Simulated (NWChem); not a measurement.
```tsv
	SMILES	formula	geometry optimised at
A	[OH][Ga]([F])[Br]	GaHOBrF	PBE0/def2-SVP
B	[OH][Ga]([F])[OH]	GaH2O2F	PBE0/def2-SVP
C	F[SiH2][C@H](F)[SiH3]	CH6F2Si2	PBE0/def2-SVP
D	C(O)C1CC1	C4H8O	PBE-D3(BJ)/def2-SVP
```

Q: Rank by dipole moment, lowest first, as NWChem gives it at Hartree-Fock/pcseg-2. Flexible species stand in one conformer each, which need not be the lowest.

A: A (0.95 D), D (1.73 D), B (2.02 D), C (2.40 D)
